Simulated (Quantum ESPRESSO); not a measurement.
ScAlCO: field gradients at the nuclei

```
AlScCO
1.0
    3.24091     0.00000     0.00000
   -1.62045     2.80671     0.00000
    0.00000     0.00000    10.17230
Sc Al C O
2 2 2 2
Direct
  0.66667   0.33333   0.80386
  0.33333   0.66667   0.30386
  0.00000   0.00000   0.52044
  0.00000   0.00000   0.02044
  0.33333   0.66667   0.94225
  0.66667   0.33333   0.44225
  0.00000   0.00000   0.69676
  0.00000   0.00000   0.19676
```
The cell comes from the Materials Project (a computed structure). It is ScAlCO in P6₃mc; whether this form has been observed was not checked. Stability against distortions was not tested. Forces on the atoms reach 0.25 eV/Å at this level. The run has no spin polarisation.

Principal values are ordered |Vxx| ≤ |Vyy| ≤ |Vzz|, η = (Vxx − Vyy)/Vzz, and C_Q = eQVzz/h is given by its size. Cores are frozen. Against all-electron runs on small test molecules, this scheme's |Vzz| missed by −11 % on Sc, −7 % on Al, −2 to +6 % on O.

Quadrupole moments taken as inputs (sizes, barn, from the tables of PySCF and pymatgen): ⁴⁵Sc 0.22, ²⁷Al 0.1466, ¹⁷O 0.0256.

Q: What do the calculations give at each independent site (field gradients by a PBE PAW density (pw.x of a modified build of Quantum ESPRESSO, JTH datasets) with the all-electron reconstruction of Petrilli and co-workers, 22.5 Ha, k-mesh 8×8×3 through Γ)?

A: 
```tsv
site	site symmetry	Vzz (a.u.)	η_Q	∣C_Q∣ (MHz)
Sc (atoms 1, 2)	3m	0.168	0.00	8.68 (⁴⁵Sc)
Al (atoms 3, 4)	3m	-0.022	0.00	0.76 (²⁷Al)
C (atoms 5, 6)	3m	under 0.02	–	–
O (atoms 7, 8)	3m	0.203	0.00	1.22 (¹⁷O)
```
